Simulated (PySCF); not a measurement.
Gas-phase reaction: 3 B2O3 + 6 F2 → 2 B3O3F3 + 3 F2O

Method: PySCF energies plus ideal-gas RRHO corrections (1 bar). 'Table' is the NASA 1993 thermochemical table (part measured, part estimated). After a fit of one offset per element over all species, the range-separated, M06-2X, PBE0/def2-QZVP and CCSD(T)/def2-TZVPP enthalpies, where run, lie to one side of the table for B3O3F3 (-22 kJ/mol): a fault of the table's entry, another state or a shared error of the levels is possible; this was not checked at source. † marks an energy on the PBE0/def2-TZVP geometry and frequencies; other levels use their own. All species are closed-shell singlets. The harmonic model lacks anharmonicity and excited electronic states, which grow with temperature; levels with a mode under 35 cm⁻¹ are left out. Soft modes under 120 cm⁻¹ make the harmonic entropy rough for B2O3. The table's entry may be an old estimate for B2O3, B3O3F3, F2O (not checked at source). Warning, point group unlike the PBE0 one: B2O3 (PBE/def2-SVP).

ΔH° and ΔS° at 298 K: table -2149 kJ, -641 J/K; HF/def2-TZVP† -2333 kJ, -645 J/K; PBE/def2-SVP -2202 kJ, -653 J/K; PBE0/def2-SVP† -2293 kJ, -645 J/K; r2SCAN/def2-TZVP† -2270 kJ, -645 J/K; ωB97M-V/def2-TZVP† -2230 kJ, -645 J/K.

Question: With the heat capacities included, give log10 K at 500, 800, 1000, 1200, 2000 K for each.

Answer: 
| T (K) | table | HF/def2-TZVP† | PBE/def2-SVP | PBE0/def2-SVP† | r2SCAN/def2-TZVP† | ωB97M-V/def2-TZVP† |
|---|---|---|---|---|---|---|
| 500 | 190.9 | 210.0 | 195.7 | 205.7 | 203.4 | 199.1 |
| 800 | 106.8 | 118.5 | 109.3 | 115.9 | 114.4 | 111.8 |
| 1000 | 78.8 | 88.1 | 80.6 | 86.0 | 84.8 | 82.7 |
| 1200 | 60.2 | 67.9 | 61.5 | 66.2 | 65.2 | 63.4 |
| 2000 | 23.3 | 27.9 | 23.4 | 26.8 | 26.2 | 25.2 |
Ten kJ in ΔG° is worth 1.04 decades in K at 500 K and 0.26 at 2000 K. Holding ΔH° and ΔS° at their 298 K values would give 22.6 (table), 27.3 (HF/def2-TZVP†), 23.4 (PBE/def2-SVP) at 2000 K.
